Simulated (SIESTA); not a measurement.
Input and output of a self-consistent single point for Li2Se (Fm-3m, 3 atoms in the cell) (SIESTA).

Level of theory: SIESTA with GGA PBE, numerical atomic orbitals DZP, PseudoDojo PBE standard norm-conserving potentials (rewritten from UPF to PSML).

The change in words: lattice scaled by 0.98. Reference geometry:
```yaml
crystal:
  lattice:
    - [0.00000, 2.97605, 2.97605]
    - [2.97605, 0.00000, 2.97605]
    - [2.97605, 2.97605, 0.00000]
  atoms:
    - { symbol: Li, position: [0.75000, 0.75000, 0.75000] }
    - { symbol: Li, position: [0.25000, 0.25000, 0.25000] }
    - { symbol: Se, position: [0.00000, 0.00000, 0.00000] }
```

Reference input (self-consistent single point, DFT, GGA PBE, numerical atomic orbitals DZP, PseudoDojo PBE standard norm-conserving potentials (rewritten from UPF to PSML)): XC.functional = GGA; XC.authors = PBE; potentials = PseudoDojo PBE standard; PAO.BasisSize = DZP; PAO.EnergyShift = 0.01 Ry; MeshCutoff = 400 Ry; kgrid.MonkhorstPack = 7 7 7; OccupationFunction = FD; ElectronicTemperature = 10 meV; PAO.Polarization.NonPerturbative = true; MaxSCFIterations = 150; SCF.Mixer.Method = Pulay. This run's input differs from it in these lines:

```diff
@@ -12,5 +12,5 @@
 %block LatticeVectors
-     0.000000000    5.623909985    5.623909985
-     5.623909985    0.000000000    5.623909985
-     5.623909985    5.623909985    0.000000000
+     0.000000000    5.511431596    5.511431596
+     5.511431596    0.000000000    5.511431596
+     5.511431596    5.511431596    0.000000000
 %endblock LatticeVectors
@@ -18,4 +18,4 @@
 %block AtomicCoordinatesAndAtomicSpecies
-     8.435864977    8.435864977    8.435864977  1
-     2.811954992    2.811954992    2.811954992  1
+     8.267147394    8.267147394    8.267147394  1
+     2.755715798    2.755715798    2.755715798  1
      0.000000000    0.000000000    0.000000000  2
```

Output, abridged:

```
        iscf     Eharris(eV)        E_KS(eV)     FreeEng(eV)     dDmax    Ef(eV) dHmax(eV)
   scf:    1    -3689.018726    -3693.101377    -3693.101377  0.856093 -7.063712  0.986813
   scf:    2    -3693.107587    -3693.104646    -3693.104646  0.004822 -7.142509  0.694168
   scf:    3    -3693.108117    -3693.106960    -3693.106960  0.011579 -7.430014  0.087439
   scf:    4    -3693.107290    -3693.107144    -3693.107144  0.006565 -4.974827  0.015254
   scf:    5    -3693.107144    -3693.107145    -3693.107145  0.000701 -7.492566  0.008591
   scf:    6    -3693.107146    -3693.107146    -3693.107146  0.000129 -4.972722  0.000553
   scf:    7    -3693.107146    -3693.107146    -3693.107146  0.000072 -4.972896  0.000055
SCF Convergence by DM+H criterion
max |DM_out - DM_in|         :     0.0000718174
max |H_out - H_in|      (eV) :     0.0000547468
SCF cycle converged after 7 iterations

Using DM_out to compute the final energy and forces

siesta: E_KS(eV) =            -3693.1071

siesta: E_KS - E_eggbox =     -3693.1071

siesta: Atomic forces (eV/Ang):
     1   -0.000085   -0.000085   -0.000085
     2    0.000085    0.000085    0.000085
     3   -0.000000   -0.000000    0.000000
   Tot   -0.000000   -0.000000   -0.000000
   Max    0.000085
   Res    0.000069    sqrt( Sum f_i^2 / 3N )
   Max    0.000085    constrained

Stress tensor Voigt[x,y,z,yz,xz,xy] (kbar):      -37.82      -37.82      -37.82       -0.29       -0.29       -0.29
(Free)E + p*V (eV/cell)    -3691.9360
Target enthalpy (eV/cell)    -3693.1071

   [... lines left out ...]
siesta: FreeEng =     -3693.107146
siesta: Cell volume =         49.616561 Ang**3
siesta:          37.81605195         37.82403149  kBar
   [... lines left out ...]
               4dxz    4dx2-y2
   3 16.101   1.481   0.157   1.408   1.408   1.408   0.077   0.077   0.077
              2.002   2.002   2.001   2.002   2.001  -0.003  -0.003   0.004

             -0.003   0.004

mulliken: Qtot =       22.000

Mulliken Atomic Populations:
Atom #   charge [q] valence [e]  Species
     1     0.050608    2.949392  Li
     2     0.050608    2.949392  Li
     3    -0.101216   16.101216  Se
 Total     0.000000
```

The run converged in 7 iterations. Against the reference run the free energy goes up by 17.2 meV/atom, the pressure goes from 1.58 to 3.78 GPa and the gap on the mesh goes from 3.315 to 3.286 eV.

The starting cell comes from a database of computed structures (which also holds hypothetical and non-ambient phases and stackings), without a prior relaxation at this level. For this run, on top of that: lattice scaled by 0.98. Values carry the incompleteness of an atom-centred basis. With a pressure of about 4 GPa the cell is away from its equilibrium volume at this level.
